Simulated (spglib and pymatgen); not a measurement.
Space group Pnma (No. 62); a = 11.6196 Å, b = 4.3639 Å, c = 20.1322 Å, α = 90.00°, β = 90.00°, γ = 90.00°

```
atom  site  symmetry       x       y       z
----  ----  --------  ------  ------  ------
In      4c       .m.  0.1812  0.2500  0.4888
In      4c       .m.  0.0541  0.2500  0.6065
In      4c       .m.  0.1516  0.2500  0.1358
Te      4c       .m.  0.2398  0.2500  0.7007
Te      4c       .m.  0.1579  0.2500  0.9955
Te      4c       .m.  0.0923  0.2500  0.3576
Br      4c       .m.  0.4421  0.2500  0.3292
```

Decompose the zone-centre vibrations into irreducible representations and say which are IR or Raman active.

Point group mmm, 28 atoms in the primitive cell, 84 modes. Γ = 14Ag + 7B1g + 14B2g + 7B3g + 7Au + 14B1u + 7B2u + 14B3u. Acoustic: B1u + B2u + B3u. IR active: 13B1u + 6B2u + 13B3u. Raman active: 14Ag + 7B1g + 14B2g + 7B3g. Silent: 7Au. (Labels as in phonopy's character tables, standard setting.)

Can this crystal be polar, piezoelectric or chiral, and how many independent tensor components has it?


```
Item                                                                                    Value
------------------------  -------------------------------------------------------------------
Point group                                                                               mmm
Centre of inversion                                                                       yes
Chiral (Sohncke) group                                                                     no
Spontaneous polarisation                                                            forbidden
Dielectric tensor                                       3 independent; non-zero ε11, ε22, ε33
Piezoelectric tensor                                                                 all zero
Elastic tensor            9 independent; non-zero C11, C12, C13, C22, C23, C33, C44, C55, C66
```

(Cartesian frame: a along x, b in the xy plane; Voigt indices.)

The structure is the DFT-relaxed one (GGA, GGA+U or r2SCAN) of Materials Project entry mp-1212594. Analysis: spglib and pymatgen, 0.01 Å.
